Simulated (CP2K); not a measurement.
Gamma-butyrolactone has these distinct O atoms: O1 (bonded to C) and O6 (bonded to 2 C).

```xyz
12

O     2.3717   -1.1504   -0.3146
C     1.2526   -0.7005   -0.2089
C     0.8180    0.7395    0.0374
C    -0.6531    0.6201    0.4407
C    -1.0722   -0.6936   -0.2358
O     0.1370   -1.5047   -0.3151
H     0.9537    1.2961   -0.9023
H     1.4690    1.2022    0.7866
H    -0.7468    0.5320    1.5311
H    -1.2726    1.4640    0.1152
H    -1.4408   -0.5358   -1.2606
H    -1.8166   -1.2689    0.3263
```

Their partial O K spectra (CP2K XAS_TDP, all-electron GAPW, PBEh(45%), aug-cc-pVDZ, TDA, GW2X-corrected core level, no relativity) are given in random order, each times the number of alike atoms.

Gaussian full width 0.5 eV, oscillator strength per eV, alike atoms added, rows of zeros left out:

| E (eV) | curve 1 | curve 2 |
| --- | --- | --- |
| 531.75 | 0.000 | 0.001 |
| 532.00 | 0.000 | 0.012 |
| 532.25 | 0.000 | 0.057 |
| 532.50 | 0.000 | 0.067 |
| 532.75 | 0.000 | 0.020 |
| 533.00 | 0.000 | 0.001 |
| 534.75 | 0.003 | 0.000 |
| 535.00 | 0.019 | 0.000 |
| 535.25 | 0.033 | 0.000 |
| 535.50 | 0.014 | 0.000 |
| 535.75 | 0.002 | 0.000 |
| 536.00 | 0.001 | 0.000 |
| 536.25 | 0.011 | 0.000 |
| 536.50 | 0.042 | 0.001 |
| 536.75 | 0.041 | 0.002 |
| 537.00 | 0.018 | 0.003 |
| 537.25 | 0.007 | 0.003 |
| 537.50 | 0.004 | 0.008 |
| 537.75 | 0.010 | 0.010 |
| 538.00 | 0.019 | 0.007 |
| 538.25 | 0.019 | 0.003 |
| 538.50 | 0.007 | 0.003 |
| 538.75 | 0.006 | 0.004 |
| 539.00 | 0.026 | 0.006 |
| 539.25 | 0.040 | 0.008 |
| 539.50 | 0.027 | 0.008 |
| 539.75 | 0.014 | 0.009 |
| 540.00 | 0.012 | 0.009 |
| 540.25 | 0.009 | 0.014 |
| 540.50 | 0.006 | 0.014 |
| 540.75 | 0.007 | 0.011 |
| 541.00 | 0.007 | 0.016 |
| 541.25 | 0.007 | 0.019 |
| 541.50 | 0.006 | 0.014 |
| 541.75 | 0.005 | 0.007 |
| 542.00 | 0.003 | 0.006 |
| 542.25 | 0.005 | 0.012 |

**Question.** Which curve belongs to which atom?

Curve 1: O6 (bonded to 2 C), leading line at 535.22 eV (f = 0.018 an atom), ionisation energy 538.83 eV, term value 3.61 eV. Curve 2: O1 (bonded to C), leading line at 532.40 eV (f = 0.039 an atom), ionisation energy 537.67 eV, term value 5.27 eV. The leading line of an atom is its first one with 35 % of the strongest within 2.5 eV of its lowest line over the strength cut. A line lies at the core ionisation energy, which rises as an atom loses charge to its neighbours or to a π system, less the term value, which is large for a low π* or σ* orbital with weight on that atom.

Cost of the run (CP2K, core-level spectrum, PBEh(45%), all-electron, C4H6O2, 12 atoms, basis aug-cc-pVDZ): 30 s of wall time on 2 threads of Arm Neoverse V1, shared host.

[Banner, clock and machine lines of the logs are left out without a mark of their own.]

[Logs are printed without paths, hosts, clocks, repeated set-up lines and the standing remarks that a program may print on its own settings, such as how far it seeks lower states.]

[Hosts, paths, dates, database ids (printed as entryN), source tags and the programs' standing remarks are cut or masked in the printed files.]
